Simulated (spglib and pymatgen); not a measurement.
**Nd$_{2}$GaCo$_{2}$ in Immm**

Space group Immm (No. 71); a = 4.304 Å, b = 5.067 Å, c = 9.286 Å, α = β = γ = 90.00°

| atom | site | symmetry | x | y | z |
|---|---|---|---|---|---|
| Nd | 4j | mm2 | 0.0000 | 0.5000 | 0.1899 |
| Ga | 2a | mmm | 0.0000 | 0.0000 | 0.0000 |
| Co | 4h | m2m | 0.0000 | 0.2350 | 0.5000 |

**Question.** List all atoms of the conventional cell.

**Answer.** 10 atoms, in fractional coordinates:

```csv
atom,x,y,z
Nd,0.0000,0.5000,0.1899
Nd,0.0000,0.5000,0.8101
Nd,0.5000,0.0000,0.3101
Nd,0.5000,0.0000,0.6899
Ga,0.0000,0.0000,0.0000
Ga,0.5000,0.5000,0.5000
Co,0.0000,0.2350,0.5000
Co,0.0000,0.7650,0.5000
Co,0.5000,0.2650,0.0000
Co,0.5000,0.7350,0.0000
```

The structure is the DFT-relaxed one (GGA, GGA+U or r2SCAN) of Materials Project entry mp-1206412. By spglib and pymatgen, symprec 0.01 Å.
